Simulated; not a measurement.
# Sn_Nb in Li2NbOF5 (Cm): charge-transition levels and formation energies

Charge states of Sn_Nb in Li2NbOF5 (Cm), set against the band edges. Model: a cell of 36 host atoms with 1 Nb taken out and 1 Sn put in.

Method: place-levels on r2SCAN runs: charge-transition levels and formation energies with image-charge correction and potential alignment at the atomic sites; PAW set soft_1.

This is a report of a sequence of runs, with most program output left out.

**1. Set-up**

The cell holds 36 atoms: 8 Li, 3 Nb, 1 Sn, 4 O and 20 F. Its edges and angles: a = 9.687 Å, b = 6.678 Å, c = 9.876 Å, α = 68.5°, β = 40.5°, γ = 71.6°. It derives from Li2NbOF5 (space group Cm). Nearest the centre at fractional (0.497, 0.523, 0.503): Sn10 at 0.00 Å, O14 at 1.74 Å, F23 at 1.96 Å, F35 at 1.96 Å, F30 at 1.97 Å, F26 at 1.97 Å, F19 at 2.12 Å, F21 at 3.41 Å.

Screening for the image-charge correction: ε∞ = principal values (2.54, 2.58, 2.82), ε0 = principal values (8.52, 8.70, 12.36), computed on the host (DFPT, PBEsol, on the r2SCAN cell), and a cell off the functional's own equilibrium shifts the ionic part.

The cell's shortest repeat is 6.7 Å.

**2. The runs of each charge state**

A transition level is the Fermi level at which two charge states cost the same, so each charge needs its own total energy, at its own relaxed structure.

Each atom starts 0.08 Å or so off its site in a random direction: a symmetric start keeps its symmetry, and would miss off-centre moves and Jahn–Teller distortions. Forces are taken at one point at (¼, ¼, ¼). The cell holds 1 electron more than the neutral one, with a uniform background that keeps it neutral on the whole.

The sampling was tested on the host first: at the k-points planned (1x1x1 shifted 0.25 0.25 0.25) its energy lies -0.001 eV an atom from the dense-mesh value, under the bound of 0.02 eV set for this test; that bounds the host's error, not the defect's.

One of the inputs; charge, spin and start change from state to state.

qm1.relax/input.yaml reads:

```yaml
crystal:
  lattice:
    - [-0.05848026, 8.54952124, 4.55453998]
    - [4.88619998, 0.0, 4.55184618]
    - [4.94468024, 8.54952124, -0.0026938]
  atoms:
    - { symbol: Li, position: [0.08023705, 0.42700584, 0.07916285] }
    - { symbol: Li, position: [0.08023705, 0.42700584, 0.57916285] }
    - { symbol: Li, position: [0.58023705, 0.92700584, 0.07916285] }
    - { symbol: Li, position: [0.58023705, 0.92700584, 0.57916285] }
    - { symbol: Li, position: [0.42083715, 0.08640575, 0.41976295] }
    - { symbol: Li, position: [0.42083715, 0.08640575, 0.91976295] }
    - { symbol: Li, position: [0.92083715, 0.58640575, 0.41976295] }
    - { symbol: Li, position: [0.92083715, 0.58640575, 0.91976295] }
[... 24 atom lines left out ...]
    - { symbol: F, position: [0.12338088, 0.11830827, 0.21515044] }
    - { symbol: F, position: [0.12338088, 0.11830827, 0.71515044] }
    - { symbol: F, position: [0.62338088, 0.61830827, 0.21515044] }
    - { symbol: F, position: [0.62338088, 0.61830827, 0.71515044] }
  supercell: [1, 1, 1]
  defects: [{ substitution: { at: 9, symbol: Sn } }]
total_charge: -1
basis:
  ecutwfc: 500
  xc_grid: 2
hamiltonian:
  xc: r2scan
  pseudopotentials: { kind: paw, paw: { folder: soft_1 } }
kpoints:
  mp_grid: { grid: [1, 1, 1], shift: [0.25, 0.25, 0.25] }
scf:
  occupations: { method: fixed }
  max_iter: 80
output:
  forces: true
  charged_corrections:
    epsilon: [[2.72, 0.0, 0.12], [0.0, 2.54, 0.0], [0.12, 0.0, 2.68]]
    static_epsilon: [[9.45, 0.0, -1.48], [0.0, 8.52, 0.0], [-1.48, 0.0, 11.61]]
relax:
  f_tol: 0.01
  max_steps: 80
  random_displacement: { amplitude: 0.08, seed: 2017 }
checkpoint:
  write: "../qm1.relax.run"
  compress: false
  write_wavefunctions: true
  write_every: 100000
```

The run is started by

```
$ dft run input.yaml --threads 4 --pin off --max-ram 15073MiB --backend cpu --events-out ev --progress --plain --runs-dir out
```

Defect states can disperse in a cell of this size, so the energy is taken again at a 2×2×2 shifted mesh, on the relaxed structure.

The run of this state that the levels use, under r2SCAN:

qm1.point/input.yaml reads:

```yaml
crystal:
  checkpoint: "../qm1.relax.run"
  host: checkpoint
total_charge: -1
basis:
  ecutwfc: 500
  xc_grid: 2
hamiltonian:
  xc: r2scan
  pseudopotentials: { kind: paw, paw: { folder: soft_1 } }
kpoints:
  mp_grid: { grid: [2, 2, 2], shift: [0.5, 0.5, 0.5] }
scf:
  occupations: { method: fermi_dirac, width: 0.01 }
  max_iter: 80
output:
  forces: true
  eigenvalues: true
  charged_corrections:
    epsilon: [[2.72, 0.0, 0.12], [0.0, 2.54, 0.0], [0.12, 0.0, 2.68]]
    static_epsilon: [[9.45, 0.0, -1.48], [0.0, 8.52, 0.0], [-1.48, 0.0, 11.61]]
    defect_position: [0.497338, 0.523313, 0.502662]
  eigenstates: { localisation: true }
  populations: true
  band_densities: [{ bands: [v1, v1] }, { bands: [c1, c1] }]
  write_density: true
  write_potential: true
  volumetric_format: npy
checkpoint:
  read: "../qm1.relax.run"
  write: "../qm1.point.run"
  compress: false
  write_wavefunctions: false
  write_every: 100000
```

Relaxations under r2SCAN at one point at (¼, ¼, ¼); times on 4 threads of Arm Neoverse V2, shared host:

```csv
charge,moment (μB),occupations,outcome,steps,largest displacement against the far atoms (Å),time
−1,0,fixed,converged,8,0.17,42 s
0,1,fixed,converged,8,0.18,93 s
```

Single points under r2SCAN at a 2×2×2 shifted mesh; times on 4 threads of Arm Neoverse V2, shared host:

```csv
charge,moment (μB),occupations,outcome,time
−1,0,fermi-dirac,converged,19 s
0,1,fermi-dirac,converged,45 s
```

Distances (Å) from Sn10 to the nearest atoms after relaxation with r2SCAN:

| charge | moment (μB) | 1. | 2. | 3. | 4. | 5. | 6. |
| --- | --- | --- | --- | --- | --- | --- | --- |
| −1 | 0 | O 1.88 | F 2.01 | F 2.05 | F 2.05 | F 2.05 | F 2.05 |
| 0 | 1 | F 1.98 | F 1.99 | F 1.99 | F 1.99 | F 1.99 | O 2.03 |

**3. place-levels, r2SCAN, a 2×2×2 shifted mesh**

A charged cell interacts with its images and the background, and its potential has another zero than the host's. place-levels removes the first by a point-charge model, screened by the static dielectric constant since the ions have relaxed around the charge, and the second by comparing potentials at atoms far from the defect.

The host is a run of the defect-free crystal in the same cutoffs, grids and k-points, so that basis and sampling errors cancel in part in the differences. Its band edges come from a run of the primitive cell that searches the zone for them. Chemical potentials are energies per atom of Nb (bcc) and Sn (alpha-Sn (diamond)), run with the same functional and cutoff.

levels.point.yaml reads:

```yaml
host:
  run: host.point.run
  levels_from: { run: edges.point.run }
states: [qm1.point.run, q0_M1.point.run]
geometry_from:
  qm1.point.run: qm1.relax.run
  q0_M1.point.run: q0_M1.relax.run
  host.point.run: host.relax.run
chemical_potentials:
  Nb:
    energy: -4563.656891
    dataset: "<sha256 of the dataset>"
  Sn:
    energy: -6038.703821
    dataset: <sha256 of the dataset>
epsilon:
  - [2.72, 0.0, 0.12]
  - [0.0, 2.54, 0.0]
  - [0.12, 0.0, 2.68]
static_epsilon:
  - [9.45, 0.0, -1.48]
  - [0.0, 8.52, 0.0]
  - [-1.48, 0.0, 11.61]
vertical:
  - { from: qm1.point.run, to: qm1.point_neutral.run }
```

The run is started by

```
$ dft place-levels levels.point.yaml -- --threads 4 --pin off --max-ram 15073MiB
```

Run time: 0.18 s. Hardware: 4 threads of Arm Neoverse V2, shared host.

Under r2SCAN the gap is 4.81 eV, (0/−1) 2.46 eV.

Levels between the charges placed, in eV above the valence top:

|  | gap (eV) | (0/−1) |
| --- | --- | --- |
| r2SCAN | 4.81 | 2.46 |

Corrections by state:

```csv
charge,moment (μB),image terms and alignment (eV),band filling (eV),ε used,"over the lowest of its charge, as the program ranks them, band filling apart (eV)"
0,1.0,0.000,-,-,0.000
−1,0.0,0.312,-,"principal values (8.52, 8.70, 12.36)",0.000
```

The charged structures listed were also run neutral, and place-levels reads from each pair, by the potential or the spins, how wide the charge is by which they differ; that can be the carrier of either run.

```
charge  rms radius (Å)  spread where it is widest against the cell (Å)  wide from (Å)  reading
    −1             1.0                                            0.64           1.09   narrow
```

The neutral runs of these pairs need not share the spin of the lowest neutral state, and very wide values only mean spread over the cell.

From the program's caveats on the states, each cut to its opening words:

- charge 0 (1 μB): its alignment with the host at atomic sites is doubtful: the mean over the far sites moves by -0.0518 eV from their farther parts to their nearer, more than [...]
- charge 0 (1 μB): flagged: stability check not made
- charge −1: its alignment with the host at atomic sites is doubtful: the mean over the far sites moves by +0.0655 eV from their farther parts to their nearer, more than [...]
- charge −1: the far atoms show a dipole or second moment of the defect's charge, for which the correction takes or leaves out 0.073 eV: further moments aren't read, and [...]
- charge −1: its displacements don't fall off away from the defect: farther atoms stand 0.074 Å off the host's places

Chemical potentials of the elements' reference phases, run alike. Formation energies (elemental references), with the Fermi level at the valence top and at the conduction bottom (gap 4.81 eV):

```csv
charge,at valence top (eV),at conduction bottom (eV),correction included (eV)
0,5.99,5.99,0.00
−1,8.45,3.64,0.31
```

| Fermi level (eV) | lowest formation energy (eV) |
| --- | --- |
| 0.00 | 5.99 |
| 0.44 | 5.99 |
| 0.87 | 5.99 |
| 1.31 | 5.99 |
| 1.75 | 5.99 |
| 2.18 | 5.99 |
| 2.63 | 5.82 |
| 3.06 | 5.38 |
| 3.50 | 4.95 |
| 3.94 | 4.51 |
| 4.37 | 4.07 |
| 4.81 | 3.64 |

**4. Effect of the sampling**

The relaxations' own energies give the levels at their sampling, for comparison.

levels.relax_mesh.yaml reads:

```yaml
host:
  run: host.relax.run
  levels_from: { run: edges.relax.run }
states: [qm1.relax.run, q0_M1.relax.run]
chemical_potentials:
  Nb:
    energy: -4563.656891
    dataset: "<sha256 of the dataset>"
  Sn:
    energy: -6038.703821
    dataset: <sha256 of the dataset>
```

The run is started by

```
$ dft place-levels levels.relax_mesh.yaml -- --threads 4 --pin off --max-ram 15073MiB
```

Elapsed: 0.09 s, on 4 threads.

Levels between neighbouring charges, in eV above the valence top:

|  | gap (eV) | (0/−1) |
| --- | --- | --- |
| one point at (¼, ¼, ¼) | 4.81 | 2.49 |
| a 2×2×2 shifted mesh | 4.81 | 2.46 |

Going from one point at (¼, ¼, ¼) to a 2×2×2 shifted mesh moves the levels that carry no band-filling term by up to 0.03 eV and formation energies against the elements by up to 0.02 eV.

**5. Levels against the band edges, r2SCAN, smearing width 0.2**

The energy is taken again at a 2×2×2 shifted mesh, on the same structure.

qm1.s0/input.yaml reads:

```yaml
crystal:
  checkpoint: "../qm1.relax.run"
  host: checkpoint
total_charge: -1
basis:
  ecutwfc: 500
  xc_grid: 2
hamiltonian:
  xc: r2scan
  pseudopotentials: { kind: paw, paw: { folder: soft_1 } }
kpoints:
  mp_grid: { grid: [2, 2, 2], shift: [0.5, 0.5, 0.5] }
scf:
  occupations: { method: fermi_dirac, width: 0.2 }
  max_iter: 80
output:
  forces: true
  eigenvalues: true
  charged_corrections:
    epsilon: [[2.72, 0.0, 0.12], [0.0, 2.54, 0.0], [0.12, 0.0, 2.68]]
    static_epsilon: [[9.45, 0.0, -1.48], [0.0, 8.52, 0.0], [-1.48, 0.0, 11.61]]
    defect_position: [0.497338, 0.523313, 0.502662]
checkpoint:
  write: "../qm1.s0.run"
  compress: false
  write_wavefunctions: false
  write_every: 100000
```

The job ended after 22 s (4 threads; peak memory 1.9 GiB).

levels.s0.yaml reads:

```yaml
host:
  run: host.s0.run
  levels_from: { run: edges.s0.run }
states: [qm1.s0.run, q0_M1.s0.run]
geometry_from:
  qm1.s0.run: qm1.relax.run
  q0_M1.s0.run: q0_M1.relax.run
  host.s0.run: host.relax.run
```

The run is started by

```
$ dft place-levels levels.s0.yaml -- --threads 4 --pin off --max-ram 15073MiB
```

The job ended after 0.14 s (4 threads).

Under r2SCAN the gap is 4.81 eV, (0/−1) 2.45 eV.

**6. Levels against the band edges, r2SCAN, accuracy low**

qm1.s1/input.yaml, as its differences from qm1.s0/input.yaml of step 5:

```diff
@@ -13,3 +13,3 @@
 scf:
-  occupations: { method: fermi_dirac, width: 0.2 }
+  occupations: { method: fermi_dirac, width: 0.01 }
   max_iter: 80
@@ -22,4 +22,5 @@
     defect_position: [0.497338, 0.523313, 0.502662]
+accuracy: low
 checkpoint:
-  write: "../qm1.s0.run"
+  write: "../qm1.s1.run"
   compress: false
```

It took 20 s on 4 threads; peak memory 1.9 GiB; 79 s of CPU time.

levels.s1.yaml reads:

```yaml
host:
  run: host.s1.run
  levels_from: { run: edges.s1.run }
states: [qm1.s1.run, q0_M1.s1.run]
geometry_from:
  qm1.s1.run: qm1.relax.run
  q0_M1.s1.run: q0_M1.relax.run
  host.s1.run: host.relax.run
```

The run is started by

```
$ dft place-levels levels.s1.yaml -- --threads 4 --pin off --max-ram 15073MiB
```

Elapsed: 0.14 s, on 4 threads.

Under r2SCAN the gap is 4.81 eV, (0/−1) 2.46 eV; the stage before (r2SCAN) gave a gap of 4.81 eV and levels within 0.00 eV of these.

**7. place-levels, r2SCAN, SCF threshold 0.0001**

qm1.s2/input.yaml, as its differences from qm1.s1/input.yaml of step 6:

```diff
@@ -15,2 +15,3 @@
   max_iter: 80
+  convergence: { dr2_threshold: 0.0001 }
 output:
@@ -22,5 +23,4 @@
     defect_position: [0.497338, 0.523313, 0.502662]
-accuracy: low
 checkpoint:
-  write: "../qm1.s1.run"
+  write: "../qm1.s2.run"
   compress: false
```

Wall time 19 s (4 threads); peak memory 1.9 GiB; 75 s of CPU time.

levels.s2.yaml reads:

```yaml
host:
  run: host.s2.run
  levels_from: { run: edges.s2.run }
states: [qm1.s2.run, q0_M1.s2.run]
geometry_from:
  qm1.s2.run: qm1.relax.run
  q0_M1.s2.run: q0_M1.relax.run
  host.s2.run: host.relax.run
```

The run is started by

```
$ dft place-levels levels.s2.yaml -- --threads 4 --pin off --max-ram 15073MiB
```

Elapsed: 0.13 s, on 4 threads.

Under r2SCAN the gap is 4.81 eV, (0/−1) 2.46 eV; the stage before (r2SCAN) gave a gap of 4.81 eV and levels within 0.00 eV of these.

**8. Levels against the band edges, r2SCAN, SCF threshold 0.001**

qm1.s3/input.yaml, as its differences from qm1.s2/input.yaml of step 7:

```diff
@@ -15,3 +15,3 @@
   max_iter: 80
-  convergence: { dr2_threshold: 0.0001 }
+  convergence: { dr2_threshold: 0.001 }
 output:
@@ -24,3 +24,3 @@
 checkpoint:
-  write: "../qm1.s2.run"
+  write: "../qm1.s3.run"
   compress: false
```

Run time: 18 s. Hardware: 4 threads; peak memory 1.9 GiB.

levels.s3.yaml reads:

```yaml
host:
  run: host.s3.run
  levels_from: { run: edges.s3.run }
states: [qm1.s3.run, q0_M1.s3.run]
geometry_from:
  qm1.s3.run: qm1.relax.run
  q0_M1.s3.run: q0_M1.relax.run
  host.s3.run: host.relax.run
```

The run is started by

```
$ dft place-levels levels.s3.yaml -- --threads 4 --pin off --max-ram 15073MiB
```

It took 0.14 s on 4 threads.

Under r2SCAN the gap is 4.82 eV, (0/−1) 2.46 eV; the stage before (r2SCAN) gave a gap of 4.81 eV and levels within 0.00 eV of these.

**9. place-levels, r2SCAN, xc grid 1**

qm1.s4/input.yaml, as its differences from qm1.s3/input.yaml of step 8:

```diff
@@ -6,3 +6,3 @@
   ecutwfc: 500
-  xc_grid: 2
+  xc_grid: 1
 hamiltonian:
@@ -15,3 +15,2 @@
   max_iter: 80
-  convergence: { dr2_threshold: 0.001 }
 output:
@@ -24,3 +23,3 @@
 checkpoint:
-  write: "../qm1.s3.run"
+  write: "../qm1.s4.run"
   compress: false
```

Run time: 20 s. Hardware: 4 threads; peak memory 1.8 GiB.

levels.s4.yaml reads:

```yaml
host:
  run: host.s4.run
  levels_from: { run: edges.s4.run }
states: [qm1.s4.run, q0_M1.s4.run]
geometry_from:
  qm1.s4.run: qm1.relax.run
  q0_M1.s4.run: q0_M1.relax.run
  host.s4.run: host.relax.run
```

The run is started by

```
$ dft place-levels levels.s4.yaml -- --threads 4 --pin off --max-ram 15073MiB
```

It took 0.14 s on 4 threads.

Under r2SCAN the gap is 4.81 eV, (0/−1) 2.46 eV; the stage before (r2SCAN) gave a gap of 4.82 eV and levels within 0.00 eV of these.

**10. Levels against the band edges, r2SCAN, smearing width 0.025**

qm1.s5/input.yaml, as its differences from qm1.s4/input.yaml of step 9:

```diff
@@ -6,3 +6,3 @@
   ecutwfc: 500
-  xc_grid: 1
+  xc_grid: 2
 hamiltonian:
@@ -13,3 +13,3 @@
 scf:
-  occupations: { method: fermi_dirac, width: 0.01 }
+  occupations: { method: fermi_dirac, width: 0.025 }
   max_iter: 80
@@ -23,3 +23,3 @@
 checkpoint:
-  write: "../qm1.s4.run"
+  write: "../qm1.s5.run"
   compress: false
```

It took 21 s on 4 threads; peak memory 1.9 GiB; 80 s of CPU time.

levels.s5.yaml reads:

```yaml
host:
  run: host.s5.run
  levels_from: { run: edges.s5.run }
states: [qm1.s5.run, q0_M1.s5.run]
geometry_from:
  qm1.s5.run: qm1.relax.run
  q0_M1.s5.run: q0_M1.relax.run
  host.s5.run: host.relax.run
```

The run is started by

```
$ dft place-levels levels.s5.yaml -- --threads 4 --pin off --max-ram 15073MiB
```

The job ended after 0.15 s (4 threads).

Under r2SCAN the gap is 4.81 eV, (0/−1) 2.46 eV; the stage before (r2SCAN) gave a gap of 4.81 eV and levels within 0.00 eV of these.

**11. Side by side**

Levels between neighbouring charges, in eV above each run's own valence top:

```
                            gap (eV)  (0/−1)  CPU time a state at this stage (restarts are quicker than cold starts)
r2SCAN, 2×2×2 shifted mesh      4.81    2.46                                                                 2.1 min
     smearing width 0.2 eV      4.81    2.45                                                                 2.6 min
              accuracy low      4.81    2.46                                                                 2.5 min
   SCF threshold 0.0001 eV      4.81    2.46                                                                 2.2 min
    SCF threshold 0.001 eV      4.82    2.46                                                                 2.1 min
                 xc grid 1      4.81    2.46                                                                 2.5 min
   smearing width 0.025 eV      4.81    2.46                                                                 2.5 min
```

Cost of the single points in the series (mean over the states), on Arm Neoverse V2, shared host:

| setting | threads | wall time | peak memory (GiB) | SCF cycles | plane waves |
| --- | --- | --- | --- | --- | --- |
| smearing width 0.2 eV | 4 | 40 s | 2.2 | 14 | 9801 |
| accuracy low | 4 | 39 s | 2.2 | 14 | 9801 |
| SCF threshold 0.0001 eV | 4 | 34 s | 2.1 | 10 | 9801 |
| SCF threshold 0.001 eV | 4 | 32 s | 2.1 | 9 | 9801 |
| xc grid 1 | 4 | 39 s | 2.1 | 14 | 9801 |
| smearing width 0.025 eV | 4 | 40 s | 2.2 | 14 | 9801 |

**12. Outcome**

```yaml
gap_of_the_host: 4.81 eV (r2SCAN)
level_0_minus_1: 2.46 eV above the valence top
lowest_of_the_charges_placed_just_above_the_valence_top_0p02_ev: 0
lowest_of_the_charges_placed_just_below_the_conduction_bottom_0p02_ev: −1
lowest_formation_energy_at_mid_gap_of_the_charges_run_elemental_references: 5.99 eV
```

Of the charges placed (−1 and 0), the lowest changes at 2.46 eV (0/−1) above the valence top, in a gap of 4.81 eV. Charges above 0 and below −1 were not placed, so these runs say nothing of levels that involve them. States placed: 0 at 1 μB; −1 at 0 μB. Other spin states or structures, where not listed, weren't placed. Against the last setting (smearing width 0.025 eV) the levels differ by up to 0.00 eV at smearing width 0.2 eV, 0.00 eV at accuracy low, 0.00 eV at SCF threshold 0.0001 eV, 0.00 eV at SCF threshold 0.001 eV, 0.00 eV at xc grid 1; coarse members of the series are not the defect's levels. Sn is taken at its element; compounds, which aren't counted here, bound the chemical potentials and would shift these formation energies. Going from one point at (¼, ¼, ¼) to a 2×2×2 shifted mesh moves the levels that carry no band-filling term by up to 0.03 eV and formation energies against the elements by up to 0.02 eV. The program doubts the alignment of potentials for at least one state, a sign that the cell is small. What this leaves open: the images are only 6.7 Å apart; r2SCAN makes the gap too small and tends to spread out bound carriers; where a gas molecule sets a chemical potential or the host's formation energy, its binding is uncorrected; spin–orbit coupling, which can matter with heavy atoms, is left out.

[Logs are printed without paths, hosts, clocks, repeated set-up lines and the standing remarks that a program may print on its own settings, such as how far it seeks lower states.]

[Hosts, paths, dates, database ids (printed as entryN), source tags and the programs' standing remarks are cut or masked in the printed files.]

[Where a table of states has a column of steps, it counts the stored structures, which are thinned; the runs took as many ionic steps or more.]

[A defect's name tells the site on which it was built; relaxed atoms can leave that site.]

[For some hosts the program warned that the k-mesh of the response run may be too coarse for force constants and the static dielectric constant; such warnings are not shown here.]
